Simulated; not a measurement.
This concerns the energy of the reaction as written. Reaction: cell B + CH4 (gas) → cell A + 1/2 H2 (gas). The sign is products less reactants.

Cell A: a slab of composition C2H6N16Ta16 built on TaN (rock salt, Fm-3m) (100), with 30 atoms on that crystal's sites, 40 atoms, square cell of 6.25 Å (39.0 Å²), symmetry P1 within 0.02 Å, 10.1 Å thick under 14 Å of vacuum, in-plane vectors held at the crystal's; planes from bottom to top: Ta4N4 × 3 | Ta4N2 | N2 | C2H2 | H4; foreign atoms: two times CH3 bound through C to 1 N at 1.47 Å; partly filled levels (a metallic host or states in the gap) with PBE; spin state with PBE: run without spin, k-point mesh 4×4×1.
```
CELL_PARAMETERS angstrom
      6.24692     0.00000     0.00000
      0.00000     6.24692     0.00000
      0.00000     0.00000    24.45250
ATOMIC_POSITIONS crystal
  Ta 0.99618 0.06808 0.32142
  N  0.24948 0.31339 0.30674
  N  0.01160 0.05054 0.40766
  Ta 0.23144 0.33137 0.40323
  Ta 0.99876 0.05482 0.50180
  N  0.25216 0.30018 0.49305
  N  0.00278 0.89797 0.63924
  Ta 0.26733 0.32408 0.58139
  Ta 0.99991 0.56251 0.32155
  N  0.24619 0.81653 0.30608
  N  0.98001 0.58699 0.40613
  Ta 0.26070 0.80398 0.40248
  Ta 0.00861 0.55450 0.49736
  N  0.25462 0.81182 0.49304
  N  0.00115 0.52145 0.58820
  Ta 0.23449 0.82449 0.58149
  Ta 0.49991 0.06251 0.32155
  N  0.74619 0.31653 0.30608
  N  0.48001 0.08699 0.40613
  Ta 0.76070 0.30398 0.40248
  Ta 0.50861 0.05450 0.49736
  N  0.75462 0.31182 0.49304
  N  0.50115 0.02145 0.58820
  Ta 0.73449 0.32449 0.58149
  Ta 0.49618 0.56808 0.32142
  N  0.74948 0.81339 0.30674
  N  0.51160 0.55054 0.40766
  Ta 0.73144 0.83137 0.40323
  Ta 0.49876 0.55482 0.50180
  N  0.75216 0.80018 0.49305
  N  0.50278 0.39797 0.63924
  Ta 0.76733 0.82408 0.58139
  C  0.00153 0.81195 0.69504
  H  0.14891 0.85449 0.71744
  H  0.86579 0.87582 0.71885
  H  0.98835 0.63504 0.69601
  C  0.50153 0.31195 0.69504
  H  0.64891 0.35449 0.71744
  H  0.36579 0.37582 0.71885
  H  0.48835 0.13504 0.69601
```

Cell B: a slab of TaN (rock salt, Fm-3m) cut along (100), 36 atoms, square cell of 6.25 Å (39.0 Å²), symmetry P1 within 0.02 Å, 9.6 Å thick under 15 Å of vacuum, in-plane vectors held at the crystal's; planes from bottom to top: Ta4N4 × 3 | Ta4N3 | N | CH3, its two faces unlike (dipole correction applied); N missing from the crystal's sites; added, foreign or displaced atoms, above the top plane: CH3N bound through N to 4 Ta at 2.30–2.32 Å; partly filled levels (a metallic host or states in the gap) with PBE; spin state with PBE: no moments, k-point mesh 4×4×1.
```
CELL_PARAMETERS angstrom
      6.24692     0.00000     0.00000
      0.00000     6.24692     0.00000
      0.00000     0.00000    24.45250
ATOMIC_POSITIONS crystal
  Ta 0.99637 0.99994 0.32850
  N  0.24972 0.24720 0.31555
  N  0.02785 0.99998 0.41193
  Ta 0.25132 0.27519 0.41056
  Ta 0.98166 0.99995 0.50104
  N  0.25191 0.23307 0.50193
  N  0.00142 0.00001 0.58712
  Ta 0.26620 0.26464 0.58817
  Ta 0.99948 0.50000 0.32858
  N  0.24972 0.75275 0.31552
  N  0.97362 0.49997 0.41391
  Ta 0.25134 0.72477 0.41055
  Ta 0.01537 0.49999 0.50617
  N  0.25195 0.76689 0.50190
  N  0.00142 0.49995 0.60194
  Ta 0.26605 0.73528 0.58815
  Ta 0.50687 0.99993 0.32877
  N  0.75021 0.25227 0.31432
  N  0.47455 0.99999 0.41446
  Ta 0.74948 0.22753 0.41016
  Ta 0.51566 0.99996 0.50602
  N  0.75447 0.26626 0.50123
  N  0.49714 0.99993 0.60158
  Ta 0.73616 0.26541 0.58802
  Ta 0.49463 0.49999 0.32836
  N  0.75021 0.74765 0.31429
  N  0.52769 0.49996 0.41320
  Ta 0.74946 0.77240 0.41014
  Ta 0.49309 0.49999 0.50460
  N  0.75443 0.73366 0.50120
  N  0.49859 0.50024 0.62992
  Ta 0.73625 0.73460 0.58801
  C  0.49485 0.50015 0.69125
  H  0.56891 0.64615 0.70816
  H  0.32956 0.49239 0.70715
  H  0.58240 0.36198 0.70823
```

Reference: an isolated H2 molecule (singlet) in a box of 11 × 11 × 13 Å.

Reference: an isolated CH4 molecule (singlet) in a box of 12 × 12 × 13 Å.

Plane-wave PAW calculations with the program, its default PAW set, cutoff 420 eV, 500 eV for r2SCAN. The structures are at rest with PBE, within the held lattices; other levels are single points on them. Neutral cells; Fermi-Dirac smearing of at most 0.05 eV in the solids, energies taken to zero width. The lattices are those relaxed with PBE or held as stated, so at other levels the solids can be strained, which adds to the spread. Larger cells are relaxed from a start prepared with the learned potential CHGNet, on a coarser mesh till forces fall under 0.03 eV/Å, which some starts already meet. A dispersion term (D3(BJ), or D4 for r2SCAN) was computed beside these levels and is taken off wherever the name lacks it. The PAW files were made for PBE and serve at the other functionals too. Space groups of crystals are read within 0.01 Å. No zero-point or thermal terms. No structure search was made; lower ones may exist. The runs are scalar-relativistic, without spin-orbit coupling. Values are for these cell sizes.

Task: Give the value at the level r2SCAN.

Result: 1.72 eV, for cell B + CH4 (gas) → cell A + 1/2 H2 (gas).

Task: List the value at the remaining levels and say how far they part.

Result: 
```tsv
Level	value (eV)	less r2SCAN
PBE	1.79	0.07
```

The levels shown span 0.07 eV, from r2SCAN (1.72) to PBE (1.79).
